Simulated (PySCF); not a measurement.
Gas-phase reaction: 4 COS + 2 C₃H₈ ⇌ 2 CS₂ + 3 C₂H₄ + 2 HCOOH

Method: PySCF energies plus ideal-gas RRHO corrections (1 bar). 'Table' is the NASA 1993 thermochemical table (part measured, part estimated). † marks an energy on the PBE0/def2-TZVP geometry and frequencies; other levels use their own. CCSD(T) freezes the core. 6-31G* has spherical d functions here. All species are closed-shell singlets. B3LYP is the form with VWN-RPA correlation. For this reaction the table lies outside the span of B3LYP, CCSD(T), M06-2X, MP2, PBE0, r2SCAN, ωB97M-V, ωB97X-V in their largest bases here; which side is off was not settled. CCSD(T) isn't extrapolated to the basis-set limit.

```
level                ΔH°(298 K), kJ
-------------------  --------------
table                         397.2
B3LYP/6-31G*                  455.7
CCSD(T)/def2-TZVPP†               …
PBE/def2-SVP                      …
PBE0/def2-QZVP†               440.3
r2SCAN/def2-TZVP†                 …
ωB97M-V/def2-TZVP†            440.3
ωB97X-V/def2-TZVP†                …
```

Question: Some entries are withheld; supply them.

Answer: 
- CCSD(T)/def2-TZVPP†, ΔH°(298 K), kJ: 420.2
- PBE/def2-SVP, ΔH°(298 K), kJ: 464.9
- r2SCAN/def2-TZVP†, ΔH°(298 K), kJ: 452.2
- ωB97X-V/def2-TZVP†, ΔH°(298 K), kJ: 465.1
